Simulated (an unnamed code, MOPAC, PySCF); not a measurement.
System: AlCl2 (charge +1, singlet). SMILES: [Cl][Al+][Cl]
Geometry: optimised at B3LYP-D3(BJ)/def2-TZVP (unnamed code).

Unscaled harmonic wavenumbers (cm⁻¹) in rising order, each level at the stationary point that it reaches from this structure (no distance between atoms moves by over 0.3 Å); the order of modes can differ between levels, and a negative number is imaginary. B3LYP-D3(BJ)/def2-TZVP (PySCF, at the structure above): 134, 134, 420, 794.

PM6 (MOPAC): 166, 166, 539, 975. Zero-point energy 2.6 against 2.1 kcal/mol; where all levels lie over 400 cm⁻¹, the wavenumbers are on average 1.228 times those of B3LYP-D3(BJ)/def2-TZVP.

HF/3-21G (unnamed code): 136, 136, 384, 751. Zero-point energy 2.0 against 2.1 kcal/mol; where all levels lie over 400 cm⁻¹, the wavenumbers are on average 0.946 times those of B3LYP-D3(BJ)/def2-TZVP.
